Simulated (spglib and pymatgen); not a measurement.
A powder of Sr8Co8O23 is tetragonal.

Simulated powder pattern, Co Kα, λ = 1.79026 Å (kinematic, ideal powder, no thermal factors, no anomalous dispersion; the 18 strongest lines at most, above 1 %, up to 2θ = 90°):

```tsv
2θ (°)	I/Imax (%)
38.00	46
38.08	100
47.06	14
50.05	1.1
54.82	34
55.06	17
68.70	36
68.86	18
81.25	9.9
81.44	19
```

Assign Miller indices and find the cell.

Centring I, a = 10.999 Å, b = 10.999 Å, c = 7.746 Å, α = 90.00°, β = 90.00°, γ = 90.00°. Lines: 38.00° (400), 38.08° (222), 47.06° (402), 50.05° (501)+(431), 54.82° (440), 55.06° (004), 68.70° (622), 68.86° (404), 81.25° (800), 81.44° (444). The structure behind the pattern has space group I4/mmm (No. 139); the lines alone need not fix it.

The structure is the DFT-relaxed one (GGA, GGA+U or r2SCAN) of Materials Project entry mp-565434. Analysis: spglib and pymatgen, 0.01 Å.
